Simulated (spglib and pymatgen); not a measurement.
Space group P-62m (No. 189); a = b = 6.903 Å, c = 3.966 Å, α = β = 90.00°, γ = 120.00°

```
atom  site  symmetry       x       y       z
----  ----  --------  ------  ------  ------
Tm      3f       m2m  0.0000  0.5854  0.0000
Al      3g       m2m  0.7646  0.7646  0.5000
Cu      1a      -62m  0.0000  0.0000  0.0000
Cu      2d      -6..  0.3333  0.6667  0.5000
```

Problem. Decompose the zone-centre vibrations into irreducible representations and say which are IR or Raman active.

Solution. Point group -6m2, 9 atoms in the primitive cell, 27 modes. Γ = 2A1' + 2A2' + 7E' + A1'' + 4A2'' + 2E''. Acoustic: E' + A2''. IR active: 6E' + 3A2''. Raman active: 2A1' + 6E' + 2E''. Silent: 2A2' + A1''. (Labels as in phonopy's character tables, standard setting.)

Problem. State what symmetry allows for the dielectric, piezoelectric and elastic tensors.

Solution. 
- Point group = -6m2
- Centre of inversion = no
- Chiral (Sohncke) group = no
- Spontaneous polarisation = forbidden
- Dielectric tensor = 2 independent; non-zero ε11, ε22, ε33
- Piezoelectric tensor = 1 independent; non-zero d11, d12, d26
- Elastic tensor = 5 independent; non-zero C11, C12, C13, C22, C23, C33, C44, C55, C66

(Cartesian frame: a along x, b in the xy plane; Voigt indices.)

The structure is the DFT-relaxed one (GGA, GGA+U or r2SCAN) of Materials Project entry mp-865402. Worked out with spglib and pymatgen to 0.01 Å.
